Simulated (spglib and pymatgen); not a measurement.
## Sc$_{3}$As$_{2}$: a form to analyse

Sc3As2: orthorhombic, a = 7.1570 Å, b = 3.8830 Å, c = 14.7870 Å, α = 90.00°, β = 90.00°, γ = 90.00°.

Give the spacings of the planes (1 -2 3) and (-1 -2 3) and the angle between them.

d(1 -2 3) = 1.751 Å, d(-1 -2 3) = 1.751 Å, angle between normals 28.3°; both lie in the zone [0 -3 -2].

Compute d for (1 1 -2) and (-1 3 2) and their interplanar angle.

d(1 1 -2) = 3.099 Å, d(-1 3 2) = 1.255 Å, angle between normals 51.2°; both lie in the zone [201].

Compute d for (1 1 -1) and (130) and their interplanar angle.

d(1 1 -1) = 3.326 Å, d(130) = 1.274 Å, angle between normals 22.3°; both lie in the zone [3 -1 2].

Structure: Materials Project mp-1188926, relaxed with DFT. Analysis: spglib and pymatgen, 0.01 Å.
